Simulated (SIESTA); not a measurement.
Converging the k-point mesh: LiCl (I4mm, 2 atoms in the cell)

```yaml
crystal:
  lattice:
    - [0.00000, 2.57771, 2.57771]
    - [2.57771, 0.00000, 2.57771]
    - [2.57771, 2.57771, 0.00000]
  atoms:
    - { symbol: Li, position: [0.00970, 0.00970, 0.99030] }
    - { symbol: Cl, position: [0.50000, 0.50000, 0.50000] }
```

Computed with GGA PBEsol, numerical atomic orbitals DZP, PseudoDojo PBEsol standard norm-conserving potentials (rewritten from UPF to PSML) (SIESTA).

Base settings: XC.functional = GGA; XC.authors = PBEsol; potentials = PseudoDojo PBEsol standard; PAO.BasisSize = DZP; PAO.EnergyShift = 0.01 Ry; MeshCutoff = 400 Ry; kgrid.MonkhorstPack = 8 8 8; OccupationFunction = FD; ElectronicTemperature = 580.23 K; PAO.Polarization.NonPerturbative = true.

The second cell is the first with its lattice scaled by 0.98.

Only quantities that move along the ladder and can be compared are tabulated.

Core times come from one kind of shared machine, to one figure; runs under 30 s give none.

The starting cell has typed, rounded lattice constants, without a prior relaxation at this level. Its lattice was rescaled by up to half a per cent. One atom was moved a little off its site on purpose. Values carry the incompleteness of an atom-centred basis.

```csv
kgrid.MonkhorstPack,free energy less the last step's (meV/atom),energy of the compressed cell less the first (meV/atom),pressure (GPa),largest difference of a force vector from the last step's (eV/Å),gap on the mesh (eV),core time / last (rough)
2 2 2,269.13,27.83,2.74,0.019,6.137,–
3 3 3,23.61,-0.03,-1.07,0.002,6.256,–
4 4 4,2.81,-4.77,-1.70,0.000,6.270,–
5 5 5,0.35,-5.02,-1.76,0.000,6.273,–
6 6 6,0.09,-5.06,-1.76,0.000,6.273,–
7 7 7,0.02,-5.08,-1.76,0.000,6.273,–
8 8 8,0.00,-5.09,-1.76,0.000,6.273,–
9 9 9,0.00,-5.09,-1.76,0.000,6.273,–
10 10 10,0.00,-5.09,-1.76,0.000,6.273,–
11 11 11,0.00,-5.09,-1.76,0.000,6.271,–
12 12 12,0.00,-5.09,-1.76,0.000,6.270,–
13 13 13,0.00,-5.09,-1.76,0.000,6.270,–
14 14 14,0.00,-5.09,-1.76,0.000,6.270,–
16 16 16,0.00,-5.09,-1.76,0.000,6.270,0.5
18 18 18,0.00,-5.09,-1.76,0.000,6.270,0.5
19 19 19,0.00,-5.09,-1.76,0.000,6.271,0.7
22 22 22,0.00,-5.09,-1.76,0.000,6.271,0.9
24 24 24,0.00,-5.09,-1.76,0.000,6.270,1
```

Coarsest kgrid.MonkhorstPack that holds the forces within 0.005 eV/Å of the last step, with all finer ones: 3 3 3; the step before is off by 0.019 eV/Å.

Coarsest kgrid.MonkhorstPack that holds the free energy within 5 meV/atom of the last step, with all finer ones: 4 4 4; the step before is off by 24 meV/atom.

Coarsest kgrid.MonkhorstPack that holds the pressure within 0.5 GPa of the last step, with all finer ones: 4 4 4; the step before is off by 0.69 GPa.

The energy difference between the two cells stays within 1 meV/atom of the last step's from 4 4 4 on, the total only from 5 5 5 on: much of the error is common to both cells and cancels.
